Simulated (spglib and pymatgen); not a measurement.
An unreduced description of a crystal follows.

```yaml
crystal:
  lattice:
    - [-8.95000, -3.79609, 1.10975]
    - [-2.23180, -2.82869, 7.07735]
    - [7.73895, 7.76516, -9.97113]
  atoms:
    - { symbol: As, position: [0.07485, 0.47046, 0.81929] }
    - { symbol: As, position: [0.07485, 0.47046, 0.50549] }
    - { symbol: Cs, position: [0.07485, 0.47046, 0.16239] }
    - { symbol: Ir, position: [0.57485, 0.97046, 0.91239] }
    - { symbol: Ir, position: [0.57485, 0.97046, 0.41239] }
```

Problem. Find the space group, the conventional cell and the occupied Wyckoff positions.

Solution. Tetragonal, point group 4/mmm, Pearson symbol tI10; the primitive cell holds 5 atoms. Sites, in one of the equivalent choices of origin:

Space group I4/mmm (No. 139); a = b = 4.042 Å, c = 14.819 Å, α = β = γ = 90.00°

```csv
atom,site,symmetry,x,y,z
Cs,2a,4/mmm,0.0000,0.0000,0.0000
As,4e,4mm,0.0000,0.0000,0.3431
Ir,4d,-4m2,0.0000,0.5000,0.2500
```

The structure is the DFT-relaxed one (GGA, GGA+U or r2SCAN) of Materials Project entry mp-1206348. Worked out with spglib and pymatgen to 0.01 Å.
